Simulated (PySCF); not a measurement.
Gas-phase reaction: GaH2Cl + HCl ⇌ GaHCl2 + H2

Method: PySCF energies plus ideal-gas RRHO corrections (1 bar). † marks an energy on the PBE0/def2-TZVP geometry and frequencies; other levels use their own. MP2 freezes the core. 6-31G* has spherical d functions here. All species are closed-shell singlets. Ga: all electrons, no relativistic terms. GaH2Cl, GaHCl2: computed as isolated molecules; such fragments, hydroxides, amides, oligomers or adducts are transient or little studied in the gas. MP2 isn't extrapolated to the basis-set limit.

MP2/def2-TZVPP† gives ΔH°(298 K) = -110 kJ.

What do LDA/def2-TZVP†, PBE/def2-TZVP†, HF/6-31G* give?

LDA/def2-TZVP†: -99 kJ; PBE/def2-TZVP†: -102 kJ; HF/6-31G*: -102 kJ. For scale, ΔH°(298 K) is -110 kJ at this level, -104 kJ at ωB97M-V/def2-TZVP†, and runs from -131 to -97 kJ over the 20 levels computed.
